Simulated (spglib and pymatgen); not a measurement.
Space group Pba2 (No. 32); a = 10.210 Å, b = 10.802 Å, c = 6.652 Å, α = β = γ = 90.00°

```
atom  site  symmetry       x       y       z
----  ----  --------  ------  ------  ------
Cs      2a       ..2  0.0000  0.0000  0.9957
Cs      4c         1  0.3028  0.1994  0.5003
H       2a       ..2  0.0000  0.0000  0.5093
S       4c         1  0.1153  0.3842  0.0008
F       4c         1  0.0405  0.2977  0.8118
F       4c         1  0.2096  0.4567  0.1959
F       4c         1  0.2143  0.4591  0.8141
F       4c         1  0.0386  0.2910  0.1810
F       4c         1  0.2292  0.2791  0.0001
F       4c         1  0.0212  0.1040  0.5105
```

### Question
Expand the sites to the full conventional cell.

### Answer
36 atoms, in fractional coordinates:

| atom | x | y | z |
|---|---|---|---|
| Cs | 0.0000 | 0.0000 | 0.9957 |
| Cs | 0.5000 | 0.5000 | 0.9957 |
| Cs | 0.1972 | 0.6994 | 0.5003 |
| Cs | 0.3028 | 0.1994 | 0.5003 |
| Cs | 0.6972 | 0.8006 | 0.5003 |
| Cs | 0.8028 | 0.3006 | 0.5003 |
| H | 0.0000 | 0.0000 | 0.5093 |
| H | 0.5000 | 0.5000 | 0.5093 |
| S | 0.1153 | 0.3842 | 0.0008 |
| S | 0.3847 | 0.8842 | 0.0008 |
| S | 0.6153 | 0.1158 | 0.0008 |
| S | 0.8847 | 0.6158 | 0.0008 |
| F | 0.0405 | 0.2977 | 0.8118 |
| F | 0.4595 | 0.7977 | 0.8118 |
| F | 0.5405 | 0.2023 | 0.8118 |
| F | 0.9595 | 0.7023 | 0.8118 |
| F | 0.2096 | 0.4567 | 0.1959 |
| F | 0.2904 | 0.9567 | 0.1959 |
| F | 0.7096 | 0.0433 | 0.1959 |
| F | 0.7904 | 0.5433 | 0.1959 |
| F | 0.2143 | 0.4591 | 0.8141 |
| F | 0.2857 | 0.9591 | 0.8141 |
| F | 0.7143 | 0.0409 | 0.8141 |
| F | 0.7857 | 0.5409 | 0.8141 |
| F | 0.0386 | 0.2910 | 0.1810 |
| F | 0.4614 | 0.7910 | 0.1810 |
| F | 0.5386 | 0.2090 | 0.1810 |
| F | 0.9614 | 0.7090 | 0.1810 |
| F | 0.2292 | 0.2791 | 0.0001 |
| F | 0.2708 | 0.7791 | 0.0001 |
| F | 0.7292 | 0.2209 | 0.0001 |
| F | 0.7708 | 0.7209 | 0.0001 |
| F | 0.0212 | 0.1040 | 0.5105 |
| F | 0.4788 | 0.6040 | 0.5105 |
| F | 0.5212 | 0.3960 | 0.5105 |
| F | 0.9788 | 0.8960 | 0.5105 |

The structure is the DFT-relaxed one (GGA, GGA+U or r2SCAN) of Materials Project entry mp-1226414. Worked out with spglib and pymatgen to 0.01 Å.
